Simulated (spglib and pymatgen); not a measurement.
Simulated powder pattern, Co Kα, λ = 1.79026 Å (kinematic, ideal powder, no thermal factors, no anomalous dispersion; the 14 strongest lines at most, above 1 %, up to 2θ = 90°):

```tsv
2θ (°)	I/Imax (%)
12.38	100
21.52	58
24.90	34
32.96	6.0
39.70	47
43.85	12
45.60	33
45.74	12
49.22	8.4
55.93	28
59.20	8.6
60.63	7.7
68.13	9.2
81.84	11
```

Task: Which structure gives this pattern?
A. InCl3, P6₃/mmc (No. 194), a = b = 9.5887 Å, c = 3.4114 Å, α = β = 90.00°, γ = 120.00°
B. NaCl, Fm-3m (No. 225), a = b = c = 5.5881 Å, α = β = γ = 90.00°
C. InP, F-43m (No. 216), a = b = c = 5.9039 Å, α = β = γ = 90.00°
D. InSe, C2/m (No. 12), a = 11.6528 Å, b = 4.1093 Å, c = 5.0730 Å, α = γ = 90.00°, β = 109.86°

Result: A, InCl3, P6₃/mmc (No. 194), a = b = 9.5887 Å, c = 3.4114 Å, α = β = 90.00°, γ = 120.00°

Other candidates: InSe, DFT-relaxed, Materials Project mp-21405; InP, DFT-relaxed, Materials Project mp-20351; NaCl, DFT-relaxed, Materials Project mp-22862.

Coordinates from mp-862983 of the Materials Project (computed, not measured). Analysis: spglib and pymatgen, 0.01 Å.
